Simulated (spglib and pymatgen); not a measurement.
**HfSiOs: one structure**

Space group P-62m (No. 189); a = 6.5550 Å, b = 6.5550 Å, c = 3.6924 Å, α = 90.00°, β = 90.00°, γ = 120.00°

```
atom  site  symmetry       x       y       z
----  ----  --------  ------  ------  ------
Hf      3g       m2m  0.5815  0.5815  0.5000
Si      2c      -6..  0.3333  0.6667  0.0000
Si      1b      -62m  0.0000  0.0000  0.5000
Os      3f       m2m  0.2475  0.2475  0.0000
```

Q: List the strongest reflections for Cu Kα1 radiation (λ = 1.54056 Å).

A: Simulated powder pattern, Cu Kα1, λ = 1.54056 Å (kinematic, ideal powder, no thermal factors, no anomalous dispersion; the 30 strongest lines at most, above 1 %, up to 2θ = 90°):

| 2θ (°) | I/Imax (%) | hkl |
|---|---|---|
| 15.60 | 3.1 | (1 0 -1 0) |
| 27.19 | 22 | (1 1 -2 0) |
| 28.82 | 27 | (1 0 -1 1) |
| 31.49 | 4.6 | (2 0 -2 0) |
| 36.63 | 100 | (1 1 -2 1) |
| 40.03 | 59 | (2 0 -2 1) |
| 42.08 | 64 | (2 1 -3 0) |
| 48.04 | 8.5 | (3 0 -3 0) |
| 49.07 | 9.3 | (2 1 -3 1) |
| 49.32 | 21 | (0002) |
| 57.22 | 6.0 | (1 1 -2 2) |
| 58.58 | 9.4 | (3 1 -4 0) |
| 59.70 | 1.6 | (2 0 -2 2) |
| 61.90 | 3.9 | (2 2 -4 1) |
| 64.26 | 27 | (3 1 -4 1) |
| 65.74 | 6.4 | (4 0 -4 0) |
| 66.79 | 34 | (2 1 -3 2) |
| 71.11 | 7.6 | (4 0 -4 1) |
| 71.31 | 5.3 | (3 0 -3 2) |
| 72.52 | 2.7 | (3 2 -5 0) |
| 76.90 | 1.6 | (4 1 -5 0) |
| 77.68 | 20 | (3 2 -5 1) |
| 79.64 | 1.7 | (1 0 -1 3) |
| 80.03 | 7.8 | (3 1 -4 2) |
| 81.97 | 5.8 | (4 1 -5 1) |
| 83.90 | 10.0 | (1 1 -2 3) |
| 85.45 | 4.7 | (5 0 -5 0) |
| 86.02 | 7.0 | (2 0 -2 3) |
| 86.41 | 6.4 | (4 0 -4 2) |
| 89.67 | 6.1 | (3 3 -6 0) |

Coordinates from mp-1079323 of the Materials Project (computed, not measured). Analysis: spglib and pymatgen, 0.01 Å.
